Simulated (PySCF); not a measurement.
C2H3BF2O, SMILES FB1OC[C@H]1F. Geometry: PBE-D3(BJ)/def2-SVP. The structure was generated by enumeration; whether it is a known compound was not checked.

Calculation: PBE-D3(BJ)/def2-SVP (PySCF).

Harmonic wavenumbers (cm⁻¹): 138, 181, 340, 437, 600, 622, 784, 865, 928, 1010, 1103, 1118, 1149, 1158, 1267, 1356, 1417, 1507, 2992, 2998, 3072. Rotational constants (GHz): 5.335, 3.286, 2.188; symmetry number 1.

Work out the zero-point energy and the ideal-gas rigid-rotor harmonic-oscillator thermochemistry at 298.15 K and 1 atm.

ZPE = ½ Σ hcν = ½ × 25041 cm⁻¹ = 149.78 kJ/mol. H − E(el) = 166.42 kJ/mol. Entropy in J/(mol K): translation 165.12, rotation 111.00, vibration 37.48, total 313.60. G − E(el) = 72.92 kJ/mol. Cp = 84.80 J/(mol K). Modes under 150 cm⁻¹ make the vibrational entropy uncertain.
